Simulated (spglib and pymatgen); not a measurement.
## CdH₂O₂ structure problem

Space group P1 (No. 1); a = 3.506 Å, b = 5.766 Å, c = 6.127 Å, α = 116.59°, β = 106.33°, γ = 90.61°

| atom | site | symmetry | x | y | z |
|---|---|---|---|---|---|
| Cd | 1a | 1 | 0.1707 | 0.1548 | 0.3142 |
| Cd | 1a | 1 | 0.8638 | 0.8425 | 0.7015 |
| H | 1a | 1 | 0.5423 | 0.7253 | 0.0274 |
| H | 1a | 1 | 0.3491 | 0.3075 | 0.9948 |
| H | 1a | 1 | 0.8787 | 0.3730 | 0.7185 |
| H | 1a | 1 | 0.1639 | 0.6632 | 0.2914 |
| O | 1a | 1 | 0.5375 | 0.8867 | 0.0121 |
| O | 1a | 1 | 0.0696 | 0.3051 | 0.9948 |
| O | 1a | 1 | 0.7961 | 0.3974 | 0.5617 |
| O | 1a | 1 | 0.2391 | 0.8363 | 0.4479 |

Task: Compute the powder pattern for Fe Kα radiation (λ = 1.93735 Å).

Result: Simulated powder pattern, Fe Kα, λ = 1.93735 Å (kinematic, ideal powder, no thermal factors, no anomalous dispersion; the 30 strongest lines at most, above 1 %, up to 2θ = 90°):

| 2θ (°) | I/Imax (%) | hkl |
|---|---|---|
| 21.51 | 32 | (001) |
| 21.94 | 89 | (010) |
| 22.39 | 93 | (0 -1 1) |
| 33.92 | 72 | (100)+(-1 0 1) |
| 37.55 | 54 | (1 -1 0) |
| 37.70 | 58 | (011) |
| 37.93 | 43 | (1 1 -1) |
| 38.52 | 57 | (0 -1 2) |
| 39.28 | 65 | (0 -2 1) |
| 43.83 | 13 | (002) |
| 44.74 | 13 | (020) |
| 45.69 | 9.4 | (0 -2 2) |
| 46.32 | 100 | (-1 0 2)+(101) |
| 53.34 | 9.9 | (1 2 -2) |
| 58.66 | 16 | (-1 1 2) |
| 58.93 | 18 | (111) |
| 59.45 | 16 | (1 -1 2) |
| 59.52 | 13 | (021) |
| 59.71 | 18 | (1 1 -3) |
| 61.07 | 13 | (0 -2 3) |
| 61.48 | 21 | (-1 2 1) |
| 62.00 | 20 | (120) |
| 62.62 | 19 | (1 -2 2) |
| 63.14 | 17 | (1 2 -3) |
| 67.10 | 23 | (-2 0 1) |
| 68.09 | 13 | (003) |
| 69.63 | 13 | (030) |
| 69.82 | 17 | (1 -3 1) |
| 70.55 | 17 | (1 3 -2) |
| 71.23 | 11 | (0 -3 3) |

Coordinates from mp-625094 of the Materials Project (computed, not measured). (spglib and pymatgen; tolerance 0.01 Å.)
